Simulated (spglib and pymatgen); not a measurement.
# LuZn in Pm-3m

Space group Pm-3m (No. 221); a = b = c = 3.456 Å, α = β = γ = 90.00°

```
atom  site  symmetry       x       y       z
----  ----  --------  ------  ------  ------
Lu      1a      m-3m  0.0000  0.0000  0.0000
Zn      1b      m-3m  0.5000  0.5000  0.5000
```

Problem. What layers does a cut along (001) meet, and what is the surface unit cell?

Solution. Surface mesh 3.456 Å × 3.456 Å, angle 90.0°, area 11.94 Å². The stacking repeats (up to a lateral shift) every 3.456 Å. Layers (atoms within 0.1 Å grouped), per mesh:

```tsv
layer	height (Å)	atoms	gap to next (Å)
1	0.00	Lu	1.73
2	1.73	Zn	1.73
```

Coordinates from mp-11496 of the Materials Project (computed, not measured). By spglib and pymatgen, symprec 0.01 Å.
